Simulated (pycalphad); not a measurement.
CALPHAD calculation (pycalphad, COST 507 light-alloy database (1999)), 1 atm. The database dates from 1999; later assessments differ in places, in temperatures and in the compounds included. Kinetics are ignored, which matters at the lower temperatures.

Al-1.27Ti (at.%): equilibrium cooling sequence

| T (K) | phases above | phases below |
|---|---|---|
| 1242.3 | liquid | AL3M_D022 + liquid |
| 938.0 | AL3M_D022 + liquid | AL3M_D022 + fcc |

Changes were sought between steps of 50 K, so a narrower field can be missed.

Database names, with the compositions (at.%) that they take in these runs: AL3M_D022: Al 75 Ti 25.
